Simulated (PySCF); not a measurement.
Gas-phase reaction: (CH3)3N + C4H8 (isobutene) → CH2NH + 2 C3H7 (n-propyl)

Method: PySCF energies plus ideal-gas RRHO corrections (1 bar). † marks an energy on the PBE0/def2-TZVP geometry and frequencies; other levels use their own. Open shells (unrestricted): C3H7 (n-propyl) (multiplicity 2); the rest are closed-shell singlets. B3LYP is the form with VWN-RPA correlation. No R ln 2 is added for the mirror-image form of C3H7 (n-propyl). CH2NH: computed as isolated molecules; such fragments, hydroxides, amides, oligomers or adducts are transient or little studied in the gas. The harmonic model lacks anharmonicity and excited electronic states, which grow with temperature; levels with a mode under 35 cm⁻¹ are left out. Internal rotation in (CH3)3N, C4H8 (isobutene), C3H7 (n-propyl) is treated as a harmonic vibration of one conformer, which makes the entropy rough.

ΔH° and ΔS° at 298 K: B3LYP/def2-TZVP† 298 kJ, 226 J/K; PBE/def2-TZVP† 318 kJ, 226 J/K; PBE0/def2-TZVP 315 kJ, 226 J/K; LDA/def2-TZVP† 414 kJ, 226 J/K.

Question: With the heat capacities included, give log10 K (1 bar) at 500, 600, 800, 1200, 2500 K from B3LYP/def2-TZVP†, PBE/def2-TZVP†, PBE0/def2-TZVP, LDA/def2-TZVP†.

Answer: 
```
T (K)  B3LYP/def2-TZVP†  PBE/def2-TZVP†  PBE0/def2-TZVP  LDA/def2-TZVP†
-----  ----------------  --------------  --------------  --------------
500               -19.3           -21.4           -21.0           -31.4
600               -14.1           -15.8           -15.5           -24.1
800                -7.5            -8.8            -8.6           -15.1
1200               -1.0            -1.9            -1.8            -6.1
2500                5.5             5.1             5.2             3.1
```
